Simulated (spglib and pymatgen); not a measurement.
## DyBr$_{3}$ in P6₃/mmc

Space group P6₃/mmc (No. 194); a = b = 9.972 Å, c = 3.736 Å, α = β = 90.00°, γ = 120.00°

```
atom  site  symmetry       x       y       z
----  ----  --------  ------  ------  ------
Dy      2d      -6m2  0.6667  0.3333  0.2500
Br      6h       mm2  0.2115  0.4230  0.2500
```

Task: Do the factor-group analysis of the Γ-point phonons.

Result: Point group 6/mmm, 8 atoms in the primitive cell, 24 modes. Γ = A1g + A2g + 2B1g + E1g + 3E2g + 2A2u + B1u + B2u + 3E1u + E2u. Acoustic: A2u + E1u. IR active: A2u + 2E1u. Raman active: A1g + E1g + 3E2g. Silent: A2g + 2B1g + B1u + B2u + E2u. (Labels as in phonopy's character tables, standard setting.)

Structure: Materials Project mp-864982, relaxed with DFT. Worked out with spglib and pymatgen to 0.01 Å.
